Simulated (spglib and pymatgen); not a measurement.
Space group P2₁/c (No. 14); a = 6.5350 Å, b = 9.6157 Å, c = 12.2731 Å, α = γ = 90.00°, β = 109.30°

| atom | site | symmetry | x | y | z |
|---|---|---|---|---|---|
| Na | 4e | 1 | 0.2309 | 0.3844 | 0.4751 |
| Ba | 4e | 1 | 0.6224 | 0.1150 | 0.3442 |
| V | 4e | 1 | 0.1202 | 0.8809 | 0.3153 |
| S | 4e | 1 | 0.6815 | 0.2098 | 0.0920 |
| S | 4e | 1 | 0.1769 | 0.0632 | 0.4222 |
| S | 4e | 1 | 0.2115 | 0.9303 | 0.1646 |
| S | 4e | 1 | 0.2180 | 0.3295 | 0.2331 |

Expand the sites to the full conventional cell.

28 atoms, in fractional coordinates:

```csv
atom,x,y,z
Na,0.2309,0.1156,0.9751
Na,0.2309,0.3844,0.4751
Na,0.7691,0.6156,0.5249
Na,0.7691,0.8844,0.0249
Ba,0.3776,0.6150,0.1558
Ba,0.3776,0.8850,0.6558
Ba,0.6224,0.1150,0.3442
Ba,0.6224,0.3850,0.8442
V,0.1202,0.6191,0.8153
V,0.1202,0.8809,0.3153
V,0.8798,0.1191,0.6847
V,0.8798,0.3809,0.1847
S,0.3185,0.7098,0.4080
S,0.3185,0.7902,0.9080
S,0.6815,0.2098,0.0920
S,0.6815,0.2902,0.5920
S,0.1769,0.0632,0.4222
S,0.1769,0.4368,0.9222
S,0.8231,0.5632,0.0778
S,0.8231,0.9368,0.5778
S,0.2115,0.5697,0.6646
S,0.2115,0.9303,0.1646
S,0.7885,0.0697,0.8354
S,0.7885,0.4303,0.3354
S,0.2180,0.1705,0.7331
S,0.2180,0.3295,0.2331
S,0.7820,0.6705,0.7669
S,0.7820,0.8295,0.2669
```

The structure is the DFT-relaxed one (GGA, GGA+U or r2SCAN) of Materials Project entry mp-1227892. Analysis: spglib and pymatgen, 0.01 Å.
